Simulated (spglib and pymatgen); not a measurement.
**Li$_{7}$BiO$_{6}$ structure problem**

```cif
data_BiLi7O6
_chemical_formula_sum 'Li7 Bi1 O6'
_space_group_name_H-M_alt 'P1'
_space_group_IT_number 1
_space_group_name_Hall 'P 1'
_cell_length_a 5.43463
_cell_length_b 5.48396
_cell_length_c 5.95118
_cell_angle_alpha 63.533
_cell_angle_beta 64.425
_cell_angle_gamma 60.860
loop_
_space_group_symop_operation_xyz
  'x, y, z'
loop_
_atom_site_label
_atom_site_type_symbol
_atom_site_symmetry_multiplicity
_atom_site_Wyckoff_symbol
_atom_site_fract_x
_atom_site_fract_y
_atom_site_fract_z
_atom_site_occupancy
Li1 Li 1 a 0.11079 0.74165 0.61581 1
Li2 Li 1 a 0.47508 0.14985 0.61267 1
Li3 Li 1 a 0.35829 0.33329 0.98522 1
Li4 Li 1 a 0.62174 0.63298 0.06076 1
Li5 Li 1 a 0.50299 0.89684 0.37309 1
Li6 Li 1 a 0.91084 0.23353 0.35548 1
Li7 Li 1 a 0.80212 0.49422 0.62054 1
Bi1 Bi 1 a 0.00916 0.97947 0.00466 1
O1 O 1 a 0.09477 0.37235 0.78230 1
O2 O 1 a 0.24408 0.91699 0.24176 1
O3 O 1 a 0.62123 0.22384 0.23686 1
O4 O 1 a 0.39948 0.75260 0.75710 1
O5 O 1 a 0.78014 0.09828 0.73307 1
O6 O 1 a 0.87929 0.61909 0.24269 1
```

Question: List the strongest reflections for Cu Kα radiation (λ = 1.54184 Å).

Answer: Simulated powder pattern, Cu Kα, λ = 1.54184 Å (kinematic, ideal powder, no thermal factors, no anomalous dispersion; the 30 strongest lines at most, above 1 %, up to 2θ = 90°):

```json
[
 {"2θ (°)": "17.31", "d (Å)": "5.123", "I/Imax (%)": "100", "hkl": "(001)"},
 {"2θ (°)": "19.42", "d (Å)": "4.571", "I/Imax (%)": "82", "hkl": "(010)"},
 {"2θ (°)": "19.45", "d (Å)": "4.564", "I/Imax (%)": "77", "hkl": "(100)"},
 {"2θ (°)": "19.85", "d (Å)": "4.473", "I/Imax (%)": "70", "hkl": "(111)"},
 {"2θ (°)": "21.85", "d (Å)": "4.068", "I/Imax (%)": "58", "hkl": "(011)"},
 {"2θ (°)": "21.93", "d (Å)": "4.052", "I/Imax (%)": "61", "hkl": "(110)"},
 {"2θ (°)": "22.25", "d (Å)": "3.996", "I/Imax (%)": "63", "hkl": "(101)"},
 {"2θ (°)": "29.57", "d (Å)": "3.021", "I/Imax (%)": "25", "hkl": "(-1 0 1)"},
 {"2θ (°)": "29.83", "d (Å)": "2.995", "I/Imax (%)": "24", "hkl": "(0 -1 1)"},
 {"2θ (°)": "30.35", "d (Å)": "2.945", "I/Imax (%)": "27", "hkl": "(112)"},
 {"2θ (°)": "32.38", "d (Å)": "2.765", "I/Imax (%)": "14", "hkl": "(1 -1 0)"},
 {"2θ (°)": "32.67", "d (Å)": "2.741", "I/Imax (%)": "13", "hkl": "(121)"},
 {"2θ (°)": "32.98", "d (Å)": "2.716", "I/Imax (%)": "11", "hkl": "(211)"},
 {"2θ (°)": "34.51", "d (Å)": "2.599", "I/Imax (%)": "20", "hkl": "(1 1 -1)"},
 {"2θ (°)": "34.65", "d (Å)": "2.589", "I/Imax (%)": "18", "hkl": "(012)"},
 {"2θ (°)": "35.16", "d (Å)": "2.553", "I/Imax (%)": "19", "hkl": "(102)"},
 {"2θ (°)": "36.71", "d (Å)": "2.448", "I/Imax (%)": "33", "hkl": "(-1 1 1)"},
 {"2θ (°)": "37.01", "d (Å)": "2.429", "I/Imax (%)": "32", "hkl": "(120)"},
 {"2θ (°)": "37.89", "d (Å)": "2.375", "I/Imax (%)": "30", "hkl": "(212)"},
 {"2θ (°)": "38.02", "d (Å)": "2.367", "I/Imax (%)": "14", "hkl": "(021)"},
 {"2θ (°)": "38.53", "d (Å)": "2.337", "I/Imax (%)": "13", "hkl": "(201)"},
 {"2θ (°)": "38.58", "d (Å)": "2.333", "I/Imax (%)": "13", "hkl": "(221)"},
 {"2θ (°)": "39.43", "d (Å)": "2.285", "I/Imax (%)": "10", "hkl": "(020)"},
 {"2θ (°)": "39.49", "d (Å)": "2.282", "I/Imax (%)": "12", "hkl": "(200)"},
 {"2θ (°)": "40.33", "d (Å)": "2.236", "I/Imax (%)": "11", "hkl": "(222)"},
 {"2θ (°)": "45.39", "d (Å)": "1.998", "I/Imax (%)": "10", "hkl": "(202)"},
 {"2θ (°)": "48.07", "d (Å)": "1.893", "I/Imax (%)": "14", "hkl": "(-1 1 2)"},
 {"2θ (°)": "48.35", "d (Å)": "1.883", "I/Imax (%)": "14", "hkl": "(1 2 -1)"},
 {"2θ (°)": "49.54", "d (Å)": "1.840", "I/Imax (%)": "14", "hkl": "(213)"},
 {"2θ (°)": "57.74", "d (Å)": "1.597", "I/Imax (%)": "10", "hkl": "(031)"}
]
```

Coordinates from mp-38487 of the Materials Project (computed, not measured). Worked out with spglib and pymatgen to 0.01 Å.
